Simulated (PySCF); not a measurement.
AlF, singlet, geometry from GFN2-xTB (such geometries of metal compounds can be far from the true shape). Base run: HF/def2-SVP run with PySCF.

The PySCF input:
```python
from pyscf import gto, scf

mol = gto.M(
    atom='''
Al   -0.000000   -0.000000   -0.676595
F     0.000000    0.000000    0.977304
''',
    basis='def2-svp',
    charge=0,
    spin=0,
    verbose=4,
)

mf = scf.RHF(mol)
mf.kernel()
mo_i, mo_e, stable_i, stable_e = mf.stability(internal=True, external=True, return_status=True, nroots=6, tol=1e-6)
print('internally stable:', stable_i, ' externally stable:', stable_e)
if not stable_e:
    umf = mf.to_uhf() if not hasattr(mf, 'xc') else mf.to_uks()
    umf.scf_summary = {}
    umf.kernel(umf.make_rdm1(mo_e, umf.mo_occ))
```

The bond that is stretched is that between atoms 2 and 1. A test that says stable can miss a lower solution.

Each row names what was changed in the base input (with any setting that the change needs).

```csv
change,ΔE vs base (kcal/mol),<S^2>,E after following the instability (Eh),<S^2> there,HOMO-LUMO gap (eV),stability test says
base,0.000,0.000,-,-,10.59,stable
bond × 1.25,29.33,0.000,-,-,10.74,stable
bond × 1.5,70.4,0.000,-,-,10.49,stable
bond × 1.8,107.7,0.000,-,-,8.81,stable
bond × 2.2,139.9,0.000,-341.07649,0.96,6.58,external instability
bond × 3.0,176.3,0.000,-341.07379,1.01,3.77,external instability
```

Where a bond breaks into two radicals, a solution with restricted orbitals usually stops being the lowest and lies too high; an unrestricted one lies lower at the price of spin contamination, which <S^2> shows.
